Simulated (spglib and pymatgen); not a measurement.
## InPt in C2/m

Space group C2/m (No. 12); a = 13.241 Å, b = 4.449 Å, c = 7.673 Å, α = γ = 90.00°, β = 123.21°

```tsv
atom	site	symmetry	x	y	z
In	2d	2/m	0.0000	0.5000	0.5000
In	4i	m	0.1489	0.0000	0.8436
In	4i	m	0.1288	0.5000	0.2435
Pt	2a	2/m	0.0000	0.0000	0.0000
Pt	4i	m	0.2595	0.0000	0.2611
Pt	4i	m	0.1084	0.0000	0.4405
```

**Question.** Generate every atomic position in the conventional cell.

**Answer.** 20 atoms, in fractional coordinates:

```
atom       x       y       z
----  ------  ------  ------
In    0.0000  0.5000  0.5000
In    0.5000  0.0000  0.5000
In    0.1489  0.0000  0.8436
In    0.3511  0.5000  0.1564
In    0.6489  0.5000  0.8436
In    0.8511  0.0000  0.1564
In    0.1288  0.5000  0.2435
In    0.3712  0.0000  0.7565
In    0.6288  0.0000  0.2435
In    0.8712  0.5000  0.7565
Pt    0.0000  0.0000  0.0000
Pt    0.5000  0.5000  0.0000
Pt    0.2405  0.5000  0.7389
Pt    0.2595  0.0000  0.2611
Pt    0.7405  0.0000  0.7389
Pt    0.7595  0.5000  0.2611
Pt    0.1084  0.0000  0.4405
Pt    0.3916  0.5000  0.5595
Pt    0.6084  0.5000  0.4405
Pt    0.8916  0.0000  0.5595
```

The structure is the DFT-relaxed one (GGA, GGA+U or r2SCAN) of Materials Project entry mp-510438. Worked out with spglib and pymatgen to 0.01 Å.
